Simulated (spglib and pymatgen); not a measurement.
Space group P-3m1 (No. 164); a = b = 7.084 Å, c = 6.580 Å, α = β = 90.00°, γ = 120.00°

```json
[
 {"atom": "Rb", "site": "2d", "symmetry": "3m.", "x": "0.6667", "y": "0.3333", "z": "0.1543"},
 {"atom": "Hg", "site": "6i", "symmetry": ".m.", "x": "0.1805", "y": "0.3611", "z": "0.3359"},
 {"atom": "Hg", "site": "1a", "symmetry": "-3m.", "x": "0.0000", "y": "0.0000", "z": "0.0000"}
]
```

All Rb atoms are moved by 0.15 Å along [010], the rest is kept.

Give the symmetry of the changed crystal and its independent sites.

Monoclinic, point group 2 (order 2, from 12), Pearson symbol mS18. Geometry alone; nothing is said of energy. Sites in one of the equivalent settings:

Space group C2 (No. 5); a = 12.270 Å, b = 7.084 Å, c = 6.580 Å, α = 90.00°, β = 90.00°, γ = 90.00°

```csv
atom,site,symmetry,x,y,z
Rb,4c,1,0.3333,0.0212,0.1543
Hg,4c,1,0.0903,0.2708,0.3359
Hg,4c,1,0.0903,0.7292,0.3359
Hg,4c,1,0.1805,0.0000,0.6641
Hg,2a,2,0.0000,0.0000,0.0000
```

Structure: Materials Project mp-31474, relaxed with DFT. Worked out with spglib and pymatgen to 0.01 Å.
